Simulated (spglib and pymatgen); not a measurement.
```yaml
crystal:
  lattice:
    - [-2.41188, 2.54128, 3.67394]
    - [2.41188, -2.54128, 3.67394]
    - [2.41188, 2.54128, -3.67394]
  atoms:
    - { symbol: Dy, position: [0.87094, 0.62094, 0.25000] }
    - { symbol: Dy, position: [0.12906, 0.37906, 0.75000] }
    - { symbol: Co, position: [0.50000, 0.50000, 0.50000] }
    - { symbol: Co, position: [0.50000, 0.00000, 0.00000] }
    - { symbol: Ni, position: [0.50000, 0.00000, 0.50000] }
    - { symbol: Ni, position: [0.00000, 0.00000, 0.00000] }
```

### Question
Give the reciprocal lattice vectors (with 2π) and the volume of the Brillouin zone.

### Answer
rows in 1/Å:
```
0.0000  1.2362  0.8551
1.3025  0.0000  0.8551
1.3025  1.2362  0.0000
```

Zone volume 2.754 Å⁻³.

### Question
Reduce the Γ-centred 12×12×12 Monkhorst–Pack mesh by symmetry and time reversal: how many points are left?

### Answer
280 of 1728.

### Question
Which high-symmetry points and path would a band plot use?

### Answer
Several could match; the one computed here: the path of Hinuma et al. (seekpath, lattice type oI1): Γ–X, X–F_2, Σ_0–Γ, Γ–Y_0, U_0–X, Γ–R, R–W, W–S, S–Γ, Γ–T, T–W.

| point | k1 | k2 | k3 |
|---|---|---|---|
| Γ | 0.0000 | 0.0000 | 0.0000 |
| X | 0.5000 | 0.5000 | -0.5000 |
| F_2 | 0.3577 | 0.6423 | -0.3577 |
| Σ_0 | -0.3577 | 0.3577 | 0.3577 |
| Y_0 | 0.3696 | -0.3696 | 0.3696 |
| U_0 | 0.6304 | 0.3696 | -0.3696 |
| R | 0.0000 | 0.5000 | 0.0000 |
| W | 0.2500 | 0.2500 | 0.2500 |
| S | 0.5000 | 0.0000 | 0.0000 |
| T | 0.0000 | 0.0000 | 0.5000 |

Coordinates from mp-1225312 of the Materials Project (computed, not measured). (spglib and pymatgen; tolerance 0.01 Å.)
